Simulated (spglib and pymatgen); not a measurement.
An unreduced description of a crystal follows.

```
CELL_PARAMETERS angstrom
      8.55680    -0.18217    -9.27151
     12.14055     9.29116    -1.74650
     15.91729     4.20240    -2.56456
ATOMIC_POSITIONS crystal
  Ir 0.27500 0.49991 0.74596
  Ir 0.08188 0.77298 0.31945
  Ir 0.08188 0.03372 0.55871
  Ir 0.08188 0.27298 0.81945
  Ir 0.58188 0.99991 0.93908
  Ir 0.58188 0.99991 0.43908
  Ir 0.27500 0.49991 0.24596
  Ir 0.58188 0.30679 0.93908
  Ir 0.08188 0.53372 0.05871
  Ir 0.88876 0.80679 0.13220
  Ir 0.88876 0.80679 0.63220
  Ir 0.58188 0.30679 0.43908
  Y  0.78568 0.81141 0.36912
  Y  0.96188 0.37529 0.42524
  Y  0.58188 0.90335 0.18908
  Y  0.78568 0.07909 0.60144
  Y  0.20188 0.72761 0.45292
  Y  0.58188 0.40335 0.68908
  Y  0.96188 0.57909 0.92524
  Y  0.20188 0.19909 0.18524
  Y  0.96188 0.10761 0.19292
  Y  0.58188 0.90335 0.68908
  Y  0.96188 0.31141 0.69292
  Y  0.58188 0.40335 0.18908
  Y  0.20188 0.93141 0.95292
  Y  0.37808 0.49529 0.00904
  Y  0.37808 0.60761 0.27672
  Y  0.78568 0.43141 0.86912
  Y  0.37808 0.22761 0.77672
  Y  0.20188 0.99529 0.68524
  Y  0.78568 0.69909 0.10144
  Y  0.37808 0.87529 0.50904
```

Problem. What is the symmetry of this crystal? Give space group, standard cell and sites.

Solution. Tetragonal, point group 4/mmm, Pearson symbol tP32; the primitive cell holds 32 atoms. Sites, in one of the equivalent choices of origin:

Space group P4/ncc, origin choice 1 (No. 130); a = 10.880 Å, b = 10.880 Å, c = 6.390 Å, α = 90.00°, β = 90.00°, γ = 90.00°

```csv
atom,site,symmetry,x,y,z
Y,16g,1,0.2081,0.4119,0.1162
Y,4b,-4..,0.0000,0.0000,0.0000
Ir,8f,..2,0.1534,0.1534,0.2500
Ir,4c,4..,0.5000,0.0000,0.1304
```

Coordinates from mp-1198712 of the Materials Project (computed, not measured). Analysis: spglib and pymatgen, 0.01 Å.
